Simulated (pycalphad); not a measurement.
CALPHAD calculation (pycalphad, COST 507 light-alloy database (1999)), 1 atm. These are 1990s assessments: newer ones move some temperatures and phases. Diffusion is slow at the low end, where real alloys seldom reach equilibrium.

## Nb-16.7Ti (at.%): equilibrium cooling sequence

```tsv
T (K)	phases above	phases below
2594.2	liquid	bcc + liquid
2509.4	bcc + liquid	bcc
772.1	bcc	bcc + hcp
```

Changes were sought between steps of 50 K, so a narrower field can be missed.
